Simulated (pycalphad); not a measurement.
Computed with pycalphad from the COST 507 light-alloy database (1999), at 1 atm. These are 1990s assessments: newer ones move some temperatures and phases. Amounts are mole fractions of atoms. Kinetics are ignored, which matters at the lower temperatures.

Problem. Give the equilibrium state of Ti-68.7Mn (at.%) at 830 K.

Solution. LAVES_C14, fraction 0.990, with 68.5 Mn at.%; α-Mn, fraction 0.010, with 89.1 Mn at.%.

Problem. Give the equilibrium state of Ti-68.7Mn (at.%) at 1590 K.

Solution. liquid, fraction 0.522, with 70.8 Mn at.%; LAVES_C14, fraction 0.478, with 66.4 Mn at.%.

Database names, with the compositions (at.%) that they take in these runs: LAVES_C14: Mn 66-69 Ti 31-34.
